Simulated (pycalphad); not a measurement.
**Effect of Ta content in Ti-Ta**

All values are pycalphad results on the COST 507 light-alloy database (1999) (1 atm), not direct measurements. The data set is of 1999 and partly superseded. Amounts are mole fractions of atoms. Kinetics are ignored, which matters at the lower temperatures.

Q: One of these alloys has its liquidus at 2488 K, its solidus at 2306 K, and holds bcc 0.52, hcp 0.48 at 600 K. Which?
(A) Ti-35.32Ta (at.%)
(B) Ti-23.55Ta (at.%)
(C) Ti-70.65Ta (at.%)
(D) Ti-47.1Ta (at.%)
(E) Ti-11.77Ta (at.%)

A: D, Ti-47.1Ta (at.%). The others: Ti-11.77Ta (at.%), liquidus 2083, solidus 2032; Ti-23.55Ta (at.%), liquidus 2212, solidus 2117; Ti-35.32Ta (at.%), liquidus 2344, solidus 2205; Ti-70.65Ta (at.%), liquidus 2823, solidus 2586
